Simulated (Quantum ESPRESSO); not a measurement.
## Predicting one run from its neighbours: the energy against the mesh, AlP (F-43m, 2 atoms in the cell)

```yaml
crystal:
  lattice:
    - [0.00000, 2.73649, 2.73649]
    - [2.73649, 0.00000, 2.73649]
    - [2.73649, 2.73649, 0.00000]
  atoms:
    - { symbol: Al, position: [0.00000, 0.00000, 0.00000] }
    - { symbol: P, position: [0.75000, 0.75000, 0.75000] }
```

Method of the run: PBE, PseudoDojo stringent norm-conserving (PBE) pseudopotentials (plane waves; Quantum ESPRESSO 7.5).

Base settings: ecutwfc = 45 Ry; occupations = smearing; smearing = gaussian; degauss = 0.000734986 Ry; potentials = {Al: Al.upf, P: P.upf}; K_POINTS = automatic 10 10 10 0 0 0; conv_thr = 1e-10 Ry; mixing_beta = 0.7.

The last step of the ladder, which sets the zero, is K_POINTS = automatic 25 25 25 0 0 0.

The starting cell comes from a database of computed structures (which also holds hypothetical and non-ambient phases and stackings), without a prior relaxation at this level.

The meshes are centred on Γ.

In a gapped crystal the sum over the mesh converges exponentially with the size of the supercell that the mesh stands for: ln(ΔF) = a + b·N.

```
K_POINTS               divisions along the first axis  F less the last step's (meV/atom)  ln of it
---------------------  ------------------------------  ---------------------------------  --------
automatic 4 4 4 0 0 0                               4                              47.98     3.871
automatic 5 5 5 0 0 0                               5                              13.75     2.621
automatic 6 6 6 0 0 0                               6                               4.28     1.454
automatic 7 7 7 0 0 0                               7                                  ?         ?
automatic 8 8 8 0 0 0                               8                               0.48    -0.734
```

### Question
Fit the line to the 4 rows given and predict the withheld one.

### Answer
Means: x̄ = 5.7500, ȳ = 1.8030. Σ(x − x̄)(y − ȳ) = -10.03 and Σ(x − x̄)² = 8.750, so b = -1.146 and a = ȳ − b·x̄ = 8.3925; each further division cuts the miss by a factor of 3.1. The largest residual of the fitted rows is 0.063. At x = 7 the line gives 0.371, that is 1.45 meV/atom. The run gave 1.41 meV/atom, a miss of 0.04 meV/atom (3 %). The table is a window of a longer ladder. The rows were chosen because the form fits them, the withheld one included, so this shows the method and is no test of the form.

Left out of this page: 7 runs of the series outside the window shown, repeating another row's setting, or not comparable.
